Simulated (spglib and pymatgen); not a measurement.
# Ta₂CuO₆ in P4₂/mnm

Space group P4₂/mnm (No. 136); a = 4.7946 Å, b = 4.7946 Å, c = 9.1649 Å, α = 90.00°, β = 90.00°, γ = 90.00°

```csv
atom,site,symmetry,x,y,z
Ta,4e,2.mm,0.0000,0.0000,0.3315
Cu,2a,m.mm,0.0000,0.0000,0.0000
O,8j,..m,0.2960,0.2960,0.3241
O,4f,m.2m,0.3125,0.3125,0.0000
```

The cell is strained by +3 % along [010]; perpendicular directions and fractional coordinates are kept.

Give the symmetry of the changed crystal and its independent sites.

Orthorhombic, point group mmm (order 8, from 16), Pearson symbol oP18. Sites in one of the equivalent settings:

Space group Pnnm (No. 58); a = 4.7946 Å, b = 4.9384 Å, c = 9.1649 Å, α = 90.00°, β = 90.00°, γ = 90.00°

| atom | site | symmetry | x | y | z |
|---|---|---|---|---|---|
| Ta | 4e | ..2 | 0.0000 | 0.0000 | 0.3315 |
| Cu | 2a | ..2/m | 0.0000 | 0.0000 | 0.0000 |
| O | 8h | 1 | 0.2960 | 0.2960 | 0.3241 |
| O | 4g | ..m | 0.3125 | 0.3125 | 0.0000 |

Coordinates from mp-22010 of the Materials Project (computed, not measured). Worked out with spglib and pymatgen to 0.01 Å.
